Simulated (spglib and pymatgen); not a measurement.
Dy5Ni2Sb in I4/mcm

Space group I4/mcm (No. 140); a = b = 7.628 Å, c = 13.193 Å, α = β = γ = 90.00°

| atom | site | symmetry | x | y | z |
|---|---|---|---|---|---|
| Dy | 16l | ..m | 0.3438 | 0.1562 | 0.1361 |
| Dy | 4c | 4/m.. | 0.0000 | 0.0000 | 0.0000 |
| Ni | 8h | m.2m | 0.1301 | 0.3699 | 0.0000 |
| Sb | 4a | 422 | 0.0000 | 0.0000 | 0.2500 |

Task: Decompose the zone-centre vibrations into irreducible representations and say which are IR or Raman active.

Result: Point group 4/mmm, 16 atoms in the primitive cell, 48 modes. Γ = 3A1g + 3A2g + 2B1g + 3B2g + 5Eg + 2A1u + 5A2u + 3B1u + B2u + 8Eu. Acoustic: A2u + Eu. IR active: 4A2u + 7Eu. Raman active: 3A1g + 2B1g + 3B2g + 5Eg. Silent: 3A2g + 2A1u + 3B1u + B2u. (Labels as in phonopy's character tables, standard setting.)

The structure is the DFT-relaxed one (GGA, GGA+U or r2SCAN) of Materials Project entry mp-9353. (spglib and pymatgen; tolerance 0.01 Å.)
